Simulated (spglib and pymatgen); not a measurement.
Data:

```
Tb2TeS2
1.0
   -2.10544     2.68464     6.75424
    2.10544    -2.68464     6.75424
    2.10544     2.68464    -6.75424
Tb Te S
2 1 2
Direct
  0.83351   0.33351   0.50000
  0.16649   0.66649   0.50000
  0.00000   0.00000   0.00000
  0.70394   0.70394   0.00000
  0.29606   0.29606   0.00000
```

**Question.** Reduce this cell to its standard setting and name the space group.

**Answer.** Orthorhombic, point group mmm, Pearson symbol oI10; the primitive cell holds 5 atoms. Sites, in one of the equivalent choices of origin:

Space group Immm (No. 71); a = 4.211 Å, b = 5.369 Å, c = 13.508 Å, α = 90.00°, β = 90.00°, γ = 90.00°

```json
[
 {"atom": "Tb", "site": "4j", "symmetry": "mm2", "x": "0.5000", "y": "0.0000", "z": "0.1665"},
 {"atom": "Te", "site": "2a", "symmetry": "mmm", "x": "0.0000", "y": "0.0000", "z": "0.0000"},
 {"atom": "S", "site": "4i", "symmetry": "mm2", "x": "0.0000", "y": "0.0000", "z": "0.2961"}
]
```

Structure: Materials Project mp-1217684, relaxed with DFT. By spglib and pymatgen, symprec 0.01 Å.
